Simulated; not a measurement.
Consider the strain energy of BeTe, cell A over cell B. The value is E(A) − E(B), in meV per atom.

A: BeTe (wurtzite, P6₃mc), 4 atoms in the cell, strained: lattice held at the given values; this is a cell whose start was taken from, or built on, an entry of a structure database, and that this text hasn't matched to a measured one, k-point mesh 8×8×5 on the run's own vectors.
```yaml
crystal:
  lattice:
    - [4.15651, 0.00000, 0.00000]
    - [-2.07825, 3.59964, 0.00000]
    - [0.00000, 0.00000, 6.45503]
  atoms:
    - { symbol: Be, position: [0.66667, 0.33333, 0.49761] }
    - { symbol: Be, position: [0.33333, 0.66667, 0.99761] }
    - { symbol: Te, position: [0.66667, 0.33333, 0.87739] }
    - { symbol: Te, position: [0.33333, 0.66667, 0.37739] }
```

B: BeTe (wurtzite, P6₃mc), 4 atoms in the cell, strained: lattice held at the given values; this is a cell whose start was taken from, or built on, an entry of a structure database, and that this text hasn't matched to a measured one, k-point mesh 9×9×5 on the run's own vectors.
```xyz
4
Lattice="3.9966 0.0000 0.0000 -1.9983 3.4612 0.0000 0.0000 0.0000 6.5868" Properties=species:S:1:pos:R:3 pbc="T T T"
Be     1.9983     1.1537     3.2976
Be     0.0000     2.3075     0.0042
Te     1.9983     1.1537     5.7592
Te     0.0000     2.3075     2.4658
```

Computed with an electronic-structure code (plane waves, PAW), its PAW set soft_1, cutoff 420 eV, 500 eV for r2SCAN. The structures are at rest with PBE, within the held lattices; other levels are single points on them. HSE06 runs on coarser k-point meshes, mended by the PBE difference between the two meshes. Neutral cells; Fermi-Dirac smearing of at most 0.05 eV in the solids, energies taken to zero width. The lattices are those relaxed with PBE or held as stated, so at other levels the solids can be strained, which adds to the spread. A dispersion term (D3(BJ), or D4 for r2SCAN) was computed beside these levels and is taken off wherever the name lacks it. Space groups of crystals are read within 0.01 Å. No zero-point or thermal terms. Spin-orbit coupling is left out.

Estimate the value that HSE06 returns for this input.

41 meV/atom for A less B, so BeTe (wurtzite, P6₃mc) (B) lies lower.

What do the other levels give, and how wide is the spread?


| Method | value (meV/atom) | less HSE06 |
|---|---|---|
| PBE | 32 | -9 |
| r2SCAN | 35 | -6 |

The levels shown span 9 meV/atom, from PBE (32) to HSE06 (41).

The program is a first-principles code.
